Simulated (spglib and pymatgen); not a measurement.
## In$_{3}$Pt$_{2}$ structure problem

Data:

```xyz
5
Lattice="4.5723 0.0000 0.0000 -2.2861 3.9597 0.0000 0.0000 0.0000 5.5764" Properties=species:S:1:pos:R:3 pbc="T T T"
In     0.0000     0.0000     0.0000
In     2.2861     1.3199     1.9499
In     0.0000     2.6398     3.6265
Pt     2.2861     1.3199     4.6684
Pt     0.0000     2.6398     0.9080
```

### Question
What is the symmetry of this crystal? Give space group, standard cell and sites.

### Answer
Trigonal, point group -3m, Pearson symbol hP5; the primitive cell holds 5 atoms. Sites, in one of the equivalent choices of origin:

Space group P-3m1 (No. 164); a = b = 4.5723 Å, c = 5.5764 Å, α = β = 90.00°, γ = 120.00°

```csv
atom,site,symmetry,x,y,z
In,1a,-3m.,0.0000,0.0000,0.0000
In,2d,3m.,0.6667,0.3333,0.3497
Pt,2d,3m.,0.3333,0.6667,0.1628
```

Structure: Materials Project mp-1069815, relaxed with DFT. (spglib and pymatgen; tolerance 0.01 Å.)
